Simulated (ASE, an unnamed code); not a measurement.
## Relaxing KPPbS4 (Pnma) (56 atoms)

Aim: bring KPPbS4 (Pnma) (56 atoms) to a nearby minimum of the energy and see what moves.

Program: the unnamed code. Level of theory: Kohn-Sham DFT, PBE, PAW (set soft_2), plane waves. Results are calculated unless marked as measured.

**1. The structure**

The cell holds 56 atoms: 8 K, 8 P, 8 Pb and 32 S. Cell: a = 17.045 Å, b = 6.660 Å, c = 12.946 Å, α = 90.0°, β = 90.0°, γ = 90.0°. It derives from KPPbS4 (Pnma), repeated 1×1×2. KPPbS4, space group Pnma, structure from the Crystallography Open Database, 1 x 1 x 2 conventional cells; every coordinate displaced by a Gaussian of 0.01 Å.

Limits known from the start: Spin–orbit coupling is left out, which matters for the levels of the heavy elements.

**2. Single point at the start**

The forces at the start show how far the geometry lies from a minimum of this functional.

File input.yaml:

```yaml
crystal:
  lattice:
    - [17.045, 0.0, 0.0]
    - [0.0, 6.66, 0.0]
    - [0.0, 0.0, 12.946]
  atoms:
    - { symbol: K, position: [0.28953, 0.24909, 0.24912] }
    - { symbol: K, position: [0.20946, 0.75134, 0.49884] }
    - { symbol: K, position: [0.70872, 0.75014, 0.25094] }
    - { symbol: K, position: [0.79077, 0.25101, 0.99939] }
    - { symbol: P, position: [0.09854, 0.25039, 0.10791] }
    - { symbol: P, position: [0.40117, 0.75101, 0.35946] }
    - { symbol: P, position: [0.90028, 0.75001, 0.39149] }
    - { symbol: P, position: [0.59868, 0.24967, 0.13982] }
    - { symbol: Pb, position: [0.0196, 0.24939, 0.35691] }
    - { symbol: Pb, position: [0.48015, 0.75256, 0.10819] }
    - { symbol: Pb, position: [0.97943, 0.7497, 0.14298] }
    - { symbol: Pb, position: [0.52103, 0.24709, 0.39306] }
    - { symbol: S, position: [0.9806, 0.25017, 0.07553] }
    - { symbol: S, position: [0.5194, 0.74959, 0.32721] }
    - { symbol: S, position: [0.01941, 0.74881, 0.42429] }
    - { symbol: S, position: [0.48089, 0.25053, 0.17258] }
    - { symbol: S, position: [0.12491, 0.00543, 0.19656] }
    - { symbol: S, position: [0.3752, 0.00026, 0.44715] }
    - { symbol: S, position: [0.87544, 0.50077, 0.30213] }
    - { symbol: S, position: [0.62392, 0.498, 0.05284] }
    - { symbol: S, position: [0.87621, 0.99734, 0.30221] }
    - { symbol: S, position: [0.62421, 0.00063, 0.05374] }
    - { symbol: S, position: [0.12429, 0.49732, 0.19727] }
    - { symbol: S, position: [0.37502, 0.50543, 0.44691] }
    - { symbol: S, position: [0.16522, 0.252, 0.48032] }
    - { symbol: S, position: [0.33475, 0.74982, 0.2278] }
    - { symbol: S, position: [0.83466, 0.74925, 0.0215] }
    - { symbol: S, position: [0.66561, 0.24986, 0.27226] }
    - { symbol: K, position: [0.29003, 0.24947, 0.75169] }
    - { symbol: K, position: [0.20883, 0.75116, 0.99949] }
    - { symbol: K, position: [0.7089, 0.75068, 0.74983] }
    - { symbol: K, position: [0.79068, 0.25053, 0.50081] }
    - { symbol: P, position: [0.09856, 0.24982, 0.60793] }
    - { symbol: P, position: [0.40237, 0.74819, 0.85879] }
    - { symbol: P, position: [0.90005, 0.75091, 0.89025] }
    - { symbol: P, position: [0.59868, 0.25062, 0.64131] }
    - { symbol: Pb, position: [0.02174, 0.2499, 0.85727] }
    - { symbol: Pb, position: [0.47995, 0.74944, 0.60681] }
    - { symbol: Pb, position: [0.98017, 0.75098, 0.64173] }
    - { symbol: Pb, position: [0.52036, 0.25225, 0.89267] }
    - { symbol: S, position: [0.97984, 0.24786, 0.57594] }
    - { symbol: S, position: [0.51916, 0.75016, 0.82837] }
    - { symbol: S, position: [0.02011, 0.74817, 0.9228] }
    - { symbol: S, position: [0.48048, 0.2493, 0.67332] }
    - { symbol: S, position: [0.12422, 0.00292, 0.69681] }
    - { symbol: S, position: [0.37532, 0.993, 0.94725] }
    - { symbol: S, position: [0.87601, 0.50398, 0.80216] }
    - { symbol: S, position: [0.62425, 0.49741, 0.55296] }
    - { symbol: S, position: [0.87504, 0.99853, 0.80224] }
    - { symbol: S, position: [0.62439, 0.00414, 0.55316] }
    - { symbol: S, position: [0.12399, 0.49578, 0.69667] }
    - { symbol: S, position: [0.37691, 0.50153, 0.94708] }
    - { symbol: S, position: [0.16496, 0.24807, 0.97707] }
    - { symbol: S, position: [0.3355, 0.74769, 0.72777] }
    - { symbol: S, position: [0.83585, 0.75173, 0.5221] }
    - { symbol: S, position: [0.66548, 0.25057, 0.77318] }
kpoints:
  mp_grid: { grid: [1, 2, 1] }
hamiltonian:
  xc: pbe
scf:
  occupations: { method: gaussian, width: 0.025 }
output:
  forces: true
  stress: true
  populations: true
  dos:
    method: { smearing: { sigma: 0.15 } }
    de: 0.1
    projected: { site_lists: { K: [K], P: [P], Pb: [Pb], S: [S] } }
  eigenvalues: true
```

Launch:

```console
> dft run input.yaml --threads 4 --pin off --max-ram 8192MiB --backend cpu --events-out ev --progress --plain --runs-dir out
```

Numbers of over 12 decimals in the logs are rounded to 6 here.

Log:

```text
Engine: dft, aarch64-unknown-linux-gnu
Pseudopotentials: kind: paw
Pseudopotential: K, paw, valence charge 9, recommended cutoff 420 eV (normal), K.paw
Pseudopotential: P, paw, valence charge 5, recommended cutoff 420 eV (normal), P.paw
Pseudopotential: Pb, paw, valence charge 14, recommended cutoff 420 eV (normal), Pb.paw
Pseudopotential: S, paw, valence charge 6, recommended cutoff 420 eV (normal), S.paw
[... 5 lines on functional and potentials left out ...]
Crystal: 56 atoms, lattice volume = 1469.626 Å³
Basis set: ecut = 420 eV, 28693 PW (Γ), exchange–correlation on 240×90×180 points (8 copies of the dense FFT grid, shifted against one another)
Bands: 264, of which v1, the nominal top of the filled ones, is band 208 counted from 1 (207 counted from 0)
Symmetry: 1 space group operations
Space group: P1 (ITA 1), of the structure as read, at distance tolerance 1.1e-4 Å
k-points: 2
[... 9 lines on functional and potentials left out ...]
Initial density: superposition of atomic densities (neutral atoms: chi_scale 0, normalization atom), corrected by the library's trained network
Initial wavefunctions: pseudopotential atomic-orbital guess
Functional: x = pbe(κ = 0.804, μ = 0.219515), c = pbe(β = 0.066725)
SCF iter   1: F=—  HF=-142502.418070 eV  |F-HF|=—  |Δ(HF+E_count)|=         —  Δρ=1.36e-3  dr2=3.52e-2  ethr=1.77e-3  ⟨swp⟩=8.0  Hψ=2497  notcnv=0  defer=45
preconditioner: auto → Resta (q_TF=auto, 2.211 Å⁻¹)  ε∞=3.4  [insulator: Δε(μ)=2.249 eV  Ē_g=12.463 eV  σ=0.025 eV  W_gap=1.00  n_scr=270 (ndim 8)  ℏωp=19.4 eV  f_vac=0.049  D(μ)=0.00/eV (n_scr^D=0)  ε∞_Penn≈3.4]
SCF iter   2: F=—  HF=-142502.406631 eV  |F-HF|=—  |Δ(HF+E_count)|=   1.14e-2  Δρ=7.79e-4  dr2=8.58e-3  ethr=8.47e-6  ⟨swp⟩=3.0  Hψ=1200  notcnv=0  defer=104
SCF iter   3: F=—  HF=-142502.410402 eV  |F-HF|=—  |Δ(HF+E_count)|=   3.77e-3  Δρ=2.32e-4  dr2=1.55e-3  ethr=2.06e-6  ⟨swp⟩=2.0  Hψ=632  notcnv=0  defer=104
SCF iter   4: F=—  HF=-142502.410614 eV  |F-HF|=—  |Δ(HF+E_count)|=   2.11e-4  Δρ=8.04e-5  dr2=1.77e-4  ethr=3.73e-7  ⟨swp⟩=2.0  Hψ=631  notcnv=0  defer=104
SCF iter   5: F=—  HF=-142502.410666 eV  |F-HF|=—  |Δ(HF+E_count)|=   5.27e-5  Δρ=3.70e-5  dr2=9.11e-5  ethr=4.27e-8  ⟨swp⟩=3.0  Hψ=678  notcnv=0  defer=104
SCF iter   6: F=—  HF=-142502.410805 eV  |F-HF|=—  |Δ(HF+E_count)|=   1.39e-4  Δρ=1.50e-5  dr2=1.30e-5  ethr=2.19e-8  ⟨swp⟩=2.0  Hψ=599  notcnv=0  defer=104
SCF iter   7: F=—  HF=-142502.410808 eV  |F-HF|=—  |Δ(HF+E_count)|=   2.71e-6  Δρ=6.19e-6  dr2=1.30e-6  ethr=3.12e-9  ⟨swp⟩=3.0  Hψ=651  notcnv=0  defer=104
SCF iter   8: F=—  HF=-142502.410808 eV  |F-HF|=—  |Δ(HF+E_count)|=   6.54e-7  Δρ=2.01e-6  dr2=1.26e-7  ethr=3.12e-10  ⟨swp⟩=2.5  Hψ=654  notcnv=0  defer=104
SCF iter   9: F=-142502.410808 eV  HF=-142502.410808 eV  |F-HF|=1.43e-9  |Δ(HF+E_count)|=   1.38e-7  Δρ=6.34e-7  dr2=1.31e-8  ethr=2.40e-11  ⟨swp⟩=12.5  Hψ=2872  notcnv=0
SCF 1 converged in 9 iterations: F = -142502.410808 eV  dr2 = 1.31e-8
  greatest PAW one-centre occupation: 0.987 electrons in one spin orbital (limit 2), on the K atom at site 0 (counted from 0), in its partial waves of l = 0
SCF converged after 9 iterations
Free energy (F): -142502.410808 eV
Harris-Foulkes:  -142502.410808 eV  (|F-HF|=1.43e-9)
Internal energy: -142502.410808 eV  (E = F + TS)
E sigma→0 (E₀):  -142502.410808 eV
Fermi energy:    5.731024 eV
--- Per-component energies (eV) ---
  E_band       = -1894.155674
  E_kinetic    = 8346.753173
  E_local      = -22209.807461  (includes V_loc(G=0)·N_el)
  E_nonlocal   = 4071.465971
  E_hartree    = 8334.276948
  E_xc         = -6467.537230
  E_vxc        = -5686.111597  (∫ρ·V_xc dr)
  E_paw        = -113238.244921  (= ΣΔE_a)
  E_vpaw       = -3085.009759  (= ΣTr[D̂ρ^β])
  E_aug_tail   = 0.000434  (compensation charges beyond the density's cutoff)
  E_ewald      = -21339.317722
  E_smearing   = -0.000000  (= −TS)
  E_closure    = -0.000000  (closes the sum)
  Σ components = -142502.410808   (vs F -142502.410808, Δ=0.00e0)
--- Forces (eV/Å), atoms counted from 1 ---
  atom   1  K      0.04757090     0.01255306     0.04170393
  atom   2  K     -0.02498428     0.00085288     0.05450305
  atom   3  K     -0.00394884    -0.00265310    -0.04144390
  atom   4  K      0.01765512    -0.00593017    -0.04164250
  atom   5  P      0.14357898     0.10252723     0.25443325
  atom   6  P     -0.22541919     0.16278799    -0.02427236
  atom   7  P      0.31568418    -0.12745709    -0.45474316
  atom   8  P      0.23940702     0.00954683     0.24585934
  atom   9  Pb     0.03822270     0.01951840     0.00019192
  atom  10  Pb    -0.09279420    -0.00894945    -0.04967337
  atom  11  Pb     0.04742573    -0.00583002    -0.06764442
  atom  12  Pb     0.00042273     0.01832124    -0.04106648
  atom  13  S     -0.24094554     0.00067434    -0.06073648
  atom  14  S      0.21806009     0.04754480    -0.05988864
[...]
atom  55  S     -0.40809306    -0.01940370     0.32017749
  atom  56  S     -0.00353467     0.00828905    -0.06543450
  max |Σ_I F_I| component: 5.63e-6 eV/Å
--- Stress (GPa, compression-positive) ---
        0.864286       0.016271      -0.232472
        0.016272       1.344492      -0.038083
       -0.232472      -0.038083       1.569265
  P = ⅓ Tr σ = 1.2593 GPa (12.593 kbar)
--- Band table (eV) ---
  k-point 0: bands = ["-24.7494", "-24.7338", "-24.7245", "-24.7154", [... 248 levels ...], "9.6038", "9.6747", "9.6983", "9.7116", "9.7592", "9.7668", "9.8076", "9.8444", "9.9088", "9.9496", "10.0638", "10.1740"]
  k-point 1: bands = ["-24.7494", "-24.7337", "-24.7245", "-24.7154", [... 248 levels ...], "9.7765", "9.7942", "9.8476", "9.8490", "9.9669", "9.9744", "9.9793", "10.0088", "10.0829", "10.0937", "10.1093", "10.1293"]
--- Löwdin populations: 56 sites ---
  site symbol       q [e]
     0      K      8.2671
     1      K      8.2674
     2      K      8.2676
[...]
55      S      6.4793
  spilling = 0.009213 (of n_electrons = 416.000000)
```

Wall time 26 s (4 threads of Arm Neoverse V2, shared host); peak memory 3.8 GiB; 1.7 min of CPU time.

The run gave:

| Property | Result |
| --- | --- |
| free energy | -142502.4108 eV |
| free energy per atom | -2544.6859 eV/atom |
| SCF cycles | 9 |
| pressure | 1.259 GPa |
| r.m.s. force component | 0.1487 eV/Å |
| longest force | 0.7624 eV/Å |
| Fermi energy | 5.731 eV |
| gap (highest filled to lowest empty level) | 2.239 eV |
| spilling of the projection | 0.009213 |

The r.m.s. force component of 0.15 eV/Å and the pressure of 1.3 GPa set the starting point.

Length of the force by element:

| element | coordination | atoms | mean length of the force (eV/Å) | spread | least | most |
| --- | --- | --- | --- | --- | --- | --- |
| K | all | 8 | 0.0448 | 0.0126 | 0.0225 | 0.0645 |
| P | all | 8 | 0.402 | 0.131 | 0.212 | 0.568 |
| Pb | all | 8 | 0.0821 | 0.0324 | 0.0429 | 0.144 |
| S | all | 32 | 0.205 | 0.164 | 0.043 | 0.762 |

**3. Cell and atoms relaxed**

Cell and atoms are freed together, to release stress as well as forces.

input.yaml, the sections that differ from step 2:

```yaml
output:
  forces: true
relax:
  f_tol: 0.05
  max_steps: 200
  cell: {}
# crystal, kpoints, hamiltonian, scf: as in step 2
```

Log:

```text
[...]
Crystal: 56 atoms, lattice volume = 1469.626 Å³
Basis set: ecut = 420 eV, 28693 PW (Γ), exchange–correlation on 240×90×180 points (8 copies of the dense FFT grid, shifted against one another)
Bands: 264, of which v1, the nominal top of the filled ones, is band 208 counted from 1 (207 counted from 0)
Symmetry: 1 space group operations
[...]
k-points: 2
[...]
SCF iter   1: F=—  HF=-142502.418069 eV  |F-HF|=—  |Δ(HF+E_count)|=         —  Δρ=1.36e-3  dr2=3.52e-2  ethr=1.77e-3  ⟨swp⟩=8.0  Hψ=2497  notcnv=0  defer=45
[...]
SCF iter   9: F=-142502.410808 eV  HF=-142502.410808 eV  |F-HF|=1.43e-9  |Δ(HF+E_count)|=   1.38e-7  Δρ=6.34e-7  dr2=1.30e-8  ethr=2.40e-11  ⟨swp⟩=4.0  Hψ=1616  notcnv=0
SCF 1 converged in 9 iterations: F = -142502.410808 eV  dr2 = 1.30e-8
[...]
relax step   1: F+E_penalty+E_count = -142502.41080839 eV  Δ(F+E_penalty+E_count) = +0.000e0 eV  max|allowed force component| = 6.693e-1 eV/Å  Δτ_max = 0.0000 Å  P = +1.259 GPa  Ω = 1469.626 Å³  (9 SCF iters, dr2 threshold 1.00e-7 eV, accepted)
[... from here on, the SCF cycles and remarks between the steps are left out ...]
relax step   2: F+E_penalty+E_count = -142502.79272206 eV  Δ(F+E_penalty+E_count) = -3.819e-1 eV  max|allowed force component| = 3.952e-1 eV/Å  Δτ_max = 0.1034 Å  P = -0.097 GPa  Ω = 1550.375 Å³  energy of the carried Pulay correction = -4.597e-3 eV  (7 SCF iters, dr2 threshold 5.60e-6 eV, accepted)
relax step   3: F+E_penalty+E_count = -142502.90764228 eV  Δ(F+E_penalty+E_count) = -1.149e-1 eV  max|allowed force component| = 1.497e-1 eV/Å  Δτ_max = 0.0898 Å  P = -0.208 GPa  Ω = 1556.924 Å³  energy of the carried Pulay correction = -4.959e-3 eV  (7 SCF iters, dr2 threshold 5.60e-6 eV, accepted)
relax step   4: F+E_penalty+E_count = -142502.96082847 eV  Δ(F+E_penalty+E_count) = -5.319e-2 eV  max|allowed force component| = 6.748e-2 eV/Å  Δτ_max = 0.0949 Å  P = -0.009 GPa  Ω = 1546.003 Å³  energy of the carried Pulay correction = -4.355e-3 eV  (7 SCF iters, dr2 threshold 1.40e-6 eV, accepted)
relax step   5: F+E_penalty+E_count = -142503.00404644 eV  Δ(F+E_penalty+E_count) = -4.322e-2 eV  max|allowed force component| = 9.569e-2 eV/Å  Δτ_max = 0.0947 Å  P = -0.024 GPa  Ω = 1554.464 Å³  energy of the carried Pulay correction = -4.823e-3 eV  (8 SCF iters, dr2 threshold 2.85e-7 eV, accepted)
relax step   6: F+E_penalty+E_count = -142503.02519874 eV  Δ(F+E_penalty+E_count) = -2.115e-2 eV  max|allowed force component| = 8.548e-2 eV/Å  Δτ_max = 0.0411 Å  P = +0.026 GPa  Ω = 1552.926 Å³  energy of the carried Pulay correction = -4.738e-3 eV  (7 SCF iters, dr2 threshold 5.72e-7 eV, accepted)
relax step   7: F+E_penalty+E_count = -142503.14927507 eV  Δ(F+E_penalty+E_count) = -1.241e-1 eV  max|allowed force component| = 9.104e-2 eV/Å  Δτ_max = 0.2000 Å  P = -0.007 GPa  Ω = 1566.604 Å³  energy of the carried Pulay correction = -5.492e-3 eV  (9 SCF iters, dr2 threshold 4.57e-7 eV, accepted)
relax step   8: F+E_penalty+E_count = -142503.05941116 eV  Δ(F+E_penalty+E_count) = +8.986e-2 eV  max|allowed force component| = 5.127e-1 eV/Å  Δτ_max = 0.1952 Å  P = +0.071 GPa  Ω = 1575.517 Å³  energy of the carried Pulay correction = -5.979e-3 eV  (8 SCF iters, dr2 threshold 5.18e-7 eV, rejected (line search))
relax step   9: F+E_penalty+E_count = -142503.18588805 eV  Δ(F+E_penalty+E_count) = -3.661e-2 eV  max|allowed force component| = 7.057e-2 eV/Å  Δτ_max = 0.0976 Å  P = -0.028 GPa  Ω = 1569.357 Å³  energy of the carried Pulay correction = -5.642e-3 eV  (11 SCF iters, accepted)
relax step  10: F+E_penalty+E_count = -142503.20989539 eV  Δ(F+E_penalty+E_count) = -2.401e-2 eV  max|allowed force component| = 7.893e-2 eV/Å  Δτ_max = 0.0951 Å  P = +0.026 GPa  Ω = 1568.661 Å³  energy of the carried Pulay correction = -5.604e-3 eV  (7 SCF iters, dr2 threshold 3.11e-7 eV, accepted)
relax step  11: F+E_penalty+E_count = -142503.21616147 eV  Δ(F+E_penalty+E_count) = -6.266e-3 eV  max|allowed force component| = 4.184e-2 eV/Å  Δτ_max = 0.0279 Å  P = -0.002 GPa  Ω = 1571.647 Å³  energy of the carried Pulay correction = -5.768e-3 eV  (7 SCF iters, dr2 threshold 3.89e-7 eV, accepted)
relax step  12: F+E_penalty+E_count = -142503.21514512 eV  Δ(F+E_penalty+E_count) = +1.016e-3 eV  max|allowed force component| = 1.066e-1 eV/Å  Δτ_max = 0.0711 Å  P = +0.004 GPa  Ω = 1573.990 Å³  energy of the carried Pulay correction = -5.896e-3 eV  (11 SCF iters, rejected (line search))
relax step  13: F+E_penalty+E_count = -142503.22126148 eV  Δ(F+E_penalty+E_count) = -5.100e-3 eV  max|allowed force component| = 3.265e-2 eV/Å  Δτ_max = 0.0342 Å  P = -0.005 GPa  Ω = 1573.282 Å³  energy of the carried Pulay correction = -5.857e-3 eV  (10 SCF iters, accepted)
relax step  14: F+E_penalty+E_count = -142503.23048955 eV  Δ(F+E_penalty+E_count) = -9.228e-3 eV  max|allowed force component| = 3.261e-2 eV/Å  Δτ_max = 0.0000 Å  P = +0.002 GPa  Ω = 1573.282 Å³  stress off target by 1.52e-2 GPa  SCF on the basis re-selected at this cell (its energy is not comparable with the rows above)  (6 SCF iters)
basis re-selected at this cell: Δ(F+E_penalty+E_count) = -9.228e-3 eV, ΔP = +0.007 GPa vs the last step (what re-selecting the basis moved, of the pressure what is left beyond the Pulay correction that the steps carried, after the strain that the cell walked since its last selection, [...]
SCF converged after 6 iterations
Free energy (F): -142503.230490 eV
[...]
Internal energy: -142503.230490 eV  (E = F + TS)
E sigma→0 (E₀):  -142503.230490 eV
Fermi energy:    5.032891 eV
[...]
--- Forces (eV/Å), atoms counted from 1 ---
  atom   1  K      0.00005987    -0.00388272     0.00213643
  atom   2  K      0.00217710     0.00110272    -0.00849077
  atom   3  K     -0.00292846     0.00327927     0.00251956
  atom   4  K      0.00396154    -0.00208225     0.00167208
  atom   5  P      0.00217067     0.00213200    -0.00560069
  atom   6  P     -0.01915188     0.02153923     0.01384683
  atom   7  P     -0.00384083     0.00334598     0.00168173
  atom   8  P     -0.00125631     0.00474888    -0.02004657
  atom   9  Pb     0.00054477     0.00207822     0.00119924
  atom  10  Pb    -0.00498697    -0.00074028     0.00221730
  atom  11  Pb    -0.00011416     0.00290226    -0.00618863
  atom  12  Pb    -0.00339566    -0.01371826     0.00491041
  atom  13  S     -0.00446159    -0.00611031     0.00185021
  atom  14  S      0.00794323     0.00303844    -0.00063303
[...]
atom  55  S      0.00299803    -0.00225816     0.00136809
  atom  56  S      0.01478943     0.00067361     0.00595263
  max |Σ_I F_I| component: 5.76e-6 eV/Å
--- Stress (GPa, compression-positive) ---
        0.000473       0.001762       0.008147
        0.001762      -0.002388      -0.007022
        0.008147      -0.007022       0.008586
  P = ⅓ Tr σ = 0.0022 GPa (0.022 kbar)
--- Relaxed structure (13 steps of the walk, 11 accepted, 1 SCFs on fresh bases) ---
  F+E_penalty+E_count = -142503.23048955 eV   max|allowed force component| = 3.261e-2 eV/Å   (the final SCF, on the basis selected at the relaxed cell)
  cell:  # Å, volume = 1573.2816 Å³
    - [16.873133, -0.00199741, -0.00671199]
    - [-0.00078045, 6.896130, -0.047715]
    - [-0.00509788, -0.092750, 13.521535]
  atoms:
    - { symbol: K, position: [0.286836, 0.266418, 0.269954] }
    - { symbol: K, position: [0.213783, 0.745479, 0.521332] }
    - { symbol: K, position: [0.714226, 0.757849, 0.228808] }
    - { symbol: K, position: [0.786735, 0.261276, 0.979954] }
[...]
- { symbol: S, position: [0.667444, 0.251915, 0.761422] }
```

Run time: 3.6 min. Hardware: 4 threads; peak memory 4.1 GiB.

The steps of the relaxation:

| step | energy less that of the first step (eV) | largest force component (eV/Å) | pressure (GPa) | volume (Å³) |
| --- | --- | --- | --- | --- |
| 1 | 0.0000 | 0.6693 | 1.26 | 1469.63 |
| 2 | -0.3819 | 0.3952 | -0.10 | 1550.38 |
| 3 | -0.4968 | 0.1497 | -0.21 | 1556.92 |
| 4 | -0.5500 | 0.0675 | -0.01 | 1546.00 |
| 5 | -0.5932 | 0.0957 | -0.02 | 1554.46 |
| 6 | -0.6144 | 0.0855 | 0.03 | 1552.93 |
| 7 | -0.7385 | 0.0910 | -0.01 | 1566.60 |
| 8 | -0.6486 | 0.5127 | 0.07 | 1575.52 |
| 9 | -0.7751 | 0.0706 | -0.03 | 1569.36 |
| 10 | -0.7991 | 0.0789 | 0.03 | 1568.66 |
| 11 | -0.8054 | 0.0418 | 0.00 | 1571.65 |
| 12 | -0.8043 | 0.1066 | 0.00 | 1573.99 |
| 13 | -0.8105 | 0.0327 | -0.01 | 1573.28 |
| 14* | -0.8197 | 0.0326 | 0.00 | 1573.28 |

Relaxation steps marked * repeat the geometry before them on a plane-wave basis chosen anew for their cell, so energy and pressure can jump there. Relaxation steps 8, 12 were tried and not accepted.

| cell as run | before | after | change |
| --- | --- | --- | --- |
| a (Å) | 17.045 | 16.873 | -1.0 % |
| b (Å) | 6.660 | 6.896 | +3.5 % |
| c (Å) | 12.946 | 13.522 | +4.4 % |
| α (°) | 90.00 | 90.79 | +0.9 % |
| β (°) | 90.00 | 90.04 | +0.0 % |
| γ (°) | 90.00 | 90.01 | +0.0 % |
| volume (Å³/atom) | 26.24 | 28.09 | +7.1 % |

The atoms that moved most (Å, as changes of fractional coordinates times the final cell):

| atom | dx | dy | dz | length |
| --- | --- | --- | --- | --- |
| Pb10 | -0.060 | 0.378 | 0.045 | 0.386 |
| S44 | -0.052 | -0.334 | 0.146 | 0.368 |
| S42 | 0.059 | -0.320 | -0.146 | 0.357 |
| S13 | -0.046 | -0.317 | -0.082 | 0.331 |
| S41 | -0.043 | -0.312 | -0.099 | 0.330 |
| S15 | 0.045 | -0.309 | 0.096 | 0.327 |
| S43 | 0.039 | -0.302 | 0.116 | 0.326 |
| K3 | 0.093 | 0.055 | -0.300 | 0.319 |

The relaxation changed the energy by -14.6 meV/atom, and atoms moved by 0.23 Å r.m.s., 0.39 Å at most.

(Part 1 of 2 ends here.)

[Logs are printed without paths, hosts, clocks, repeated set-up lines and the standing remarks that a program may print on its own settings, such as how far it seeks lower states.]

[Hosts, paths, dates, database ids (printed as entryN), source tags and the programs' standing remarks are cut or masked in the printed files.]
